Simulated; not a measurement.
samarium atom (Sm), septet (core potentials on Sm). Base run: HF/def2-SVP.

The program was given this input:
Input for the program:
```yaml
crystal:
  periodic: [false, false, false]
  atoms:
    - {symbol: Sm, position_ang: [0.00000000, 0.00000000, 0.00000000]}
basis:
  gaussian:
    orbitals: def2-SVP
hamiltonian:
  xc: hf
magnetization: {spin_polarized: true, initial_magnetization: 6}
```

Each row names what was changed in the base input (with any setting that the change needs).

```tsv
change	E (Eh)	<S^2>	core-seconds (rough)
base	-656.05795	12.010	20
functional = B97M-V	-657.61759	12.016	100
functional = pbe	-657.98693	12.006	20
functional = r2scan	-657.94755	12.013	50
functional = b3lyp5	-657.92058	12.006	20
functional = SVWN5	-657.37903	12.006	10
functional = hse06	-657.92254	12.007	20
functional = BHLYP	-657.72000	12.006	30
functional = pbe0	-657.91733	12.007	20
functional = b3lyp; dispersion = d3bj	-658.04988	12.006	20
functional = pbe0; dispersion = d4	-657.91733	12.007	20
functional = lc_wpbe	-657.98869	12.006	7
functional = b3lyp	-658.04988	12.006	20
```

Totals shift with the method and basis; they matter in differences.
